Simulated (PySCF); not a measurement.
Gas-phase reaction: 3 CH3OCH3 ⇌ 3 HCHO (formaldehyde) + C3H8 + 2 H2

Energies from PySCF (xtb for GFN2), thermal terms from the rigid-rotor harmonic-oscillator model, ideal gas at 1 bar. The comparison is the NASA 1993 polynomial table, which mixes measured and estimated data. † marks an energy on the PBE0/def2-TZVP geometry and frequencies; other levels use their own. All species are closed-shell singlets.

Levels: a) ωB97M-V/def2-TZVP†; b) M06-2X/def2-TZVP†; c) GFN2-xTB; d) PBE0/def2-SVP†; e) LDA/def2-TZVP†.

Question: Order the levels by the distance of their ΔH°(298 K) from the table for this reaction, closest first.

Answer: a (+9 kJ), b (+35 kJ), d (+57 kJ), e (+135 kJ), c (+257 kJ)

The table gives 122 kJ. The order holds for this reaction alone, and for the 1993 entries, some of which have been revised since.
